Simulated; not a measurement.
A set of cells, compared by their volume per atom.

Cell A: GeS2 (P3₂21), 9 atoms in the cell; this is a cell whose start was taken from, or built on, an entry of a structure database, and that this text hasn't matched to a measured one, k-point mesh 6×6×6 on the run's own vectors.
```
GeS2
1.0
    5.79612     0.00000     0.00000
   -2.89806     5.01958     0.00000
    0.00000     0.00000     6.98054
Ge S
3 6
Direct
  0.00000   0.45179   0.33333
  0.54821   0.54821   0.00000
  0.45179   0.00000   0.66667
  0.03185   0.67538   0.60389
  0.32462   0.35647   0.27055
  0.64353   0.96815   0.93722
  0.67538   0.03185   0.39611
  0.35647   0.32462   0.72945
  0.96815   0.64353   0.06278
```

Cell B: GeS2 (P2₁/c), 48 atoms in the cell; this is a cell whose start was taken from, or built on, an entry of a structure database, and that this text hasn't matched to a measured one, k-point mesh 5×2×3 on the run's own vectors.
```
CELL_PARAMETERS angstrom
      6.72349     0.00000     0.00630
      0.00000    16.12030     0.00000
     -0.16501     0.00000    11.31355
ATOMIC_POSITIONS crystal
  Ge 0.67680 0.30782 0.27277
  Ge 0.32320 0.80782 0.22723
  Ge 0.32320 0.69218 0.72723
  Ge 0.67680 0.19218 0.77277
  Ge 0.17388 0.15009 0.77628
  Ge 0.82612 0.65009 0.72372
  Ge 0.82612 0.84991 0.22372
  Ge 0.17388 0.34991 0.27628
  S  0.23058 0.11507 0.39871
  S  0.76942 0.61507 0.10129
  S  0.76942 0.88493 0.60129
  S  0.23058 0.38493 0.89871
  S  0.16936 0.25536 0.13271
  S  0.83064 0.75536 0.36729
  S  0.83064 0.74464 0.86729
  S  0.16936 0.24464 0.63271
  S  0.27754 0.03479 0.12177
  S  0.72246 0.53479 0.37823
  S  0.72246 0.96521 0.87823
  S  0.27754 0.46521 0.62177
  S  0.42984 0.33112 0.40017
  S  0.57016 0.83112 0.09983
  S  0.57016 0.66888 0.59983
  S  0.42984 0.16888 0.90017
  Ge 0.34475 0.15270 0.22020
  Ge 0.65525 0.65270 0.27980
  Ge 0.65525 0.84730 0.77980
  Ge 0.34475 0.34730 0.72020
  S  0.92181 0.33569 0.40211
  S  0.07819 0.83569 0.09789
  S  0.07819 0.66431 0.59789
  S  0.92181 0.16431 0.90211
  S  0.67784 0.39107 0.11489
  S  0.32216 0.89107 0.38511
  S  0.32216 0.60893 0.88511
  S  0.67784 0.10893 0.61489
  Ge 0.84138 0.00164 0.70015
  Ge 0.15862 0.50164 0.79985
  Ge 0.15862 0.99836 0.29985
  Ge 0.84138 0.49836 0.20015
  S  0.17128 0.47636 0.19378
  S  0.82872 0.97636 0.30622
  S  0.82872 0.52364 0.80622
  S  0.17128 0.02364 0.69378
  S  0.67360 0.17637 0.20999
  S  0.32640 0.67637 0.29001
  S  0.32640 0.82363 0.79001
  S  0.67360 0.32363 0.70999
```

Plane-wave PAW calculations with the program, its default PAW set. Each column's cells are at rest at that level. Cells are local rest points, mostly with their start's symmetry. Larger cells are relaxed from a start prepared with the learned potential CHGNet, on a coarser mesh till forces fall under 0.03 eV/Å, which some starts already meet. The meshes named are those of the closing points.

Values (Å³):

| system | PBE+D3(BJ) |
|---|---|
| A | 22.57 |
| B | 25.55 |

With PBE+D3(BJ) the value of B exceeds that of A by 2.98 Å³.
